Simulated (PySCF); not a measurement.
Gas-phase reaction: 4 GeHCl + 4 H → GeCl₄ + Ge₃H₈

Computed with PySCF and rigid-rotor harmonic-oscillator thermochemistry at 1 bar. † marks an energy on the PBE0/def2-TZVP geometry and frequencies; other levels use their own. CCSD(T) freezes the core. 6-31G* has spherical d functions here. Open shells (unrestricted): H (multiplicity 2); the rest are closed-shell singlets. B3LYP is the form with VWN-RPA correlation. Ge: all electrons, no relativistic terms. GeHCl: computed as isolated molecules; such fragments, hydroxides, amides, oligomers or adducts are transient or little studied in the gas. CCSD(T) isn't extrapolated to the basis-set limit. The harmonic model lacks anharmonicity and excited electronic states, which grow with temperature; levels with a mode under 35 cm⁻¹ are left out. Internal rotation in Ge₃H₈ is treated as a harmonic vibration of one conformer, which makes the entropy rough.

```
level               ΔE electronic, kJ  ΔH°(298 K), kJ  ΔS°(298 K), J/K  ΔG°(2000 K), kJ
------------------  -----------------  --------------  ---------------  ---------------
B3LYP/6-31G*                    -1336           -1255             -778              298
B3LYP/def2-TZVP†                -1355           -1272             -781              286
BLYP/def2-TZVP†                 -1272           -1190             -781              369
CCSD(T)/def2-SVP†               -1439           -1356             -781              202
HF/def2-TZVP†                   -1192           -1110             -781              448
PBE/def2-SVP                    -1384           -1304             -776              242
PBE/def2-TZVP†                  -1371           -1288             -781              270
PBE0/def2-QZVP†                 -1429           -1346             -781              212
LDA/def2-TZVP†                  -1604           -1522             -781               37
ωB97M-V/def2-TZVP†              -1428           -1345             -781              213
```
ΔH° is lowest at LDA/def2-TZVP† and highest at HF/def2-TZVP†. No reference value is set beside these.
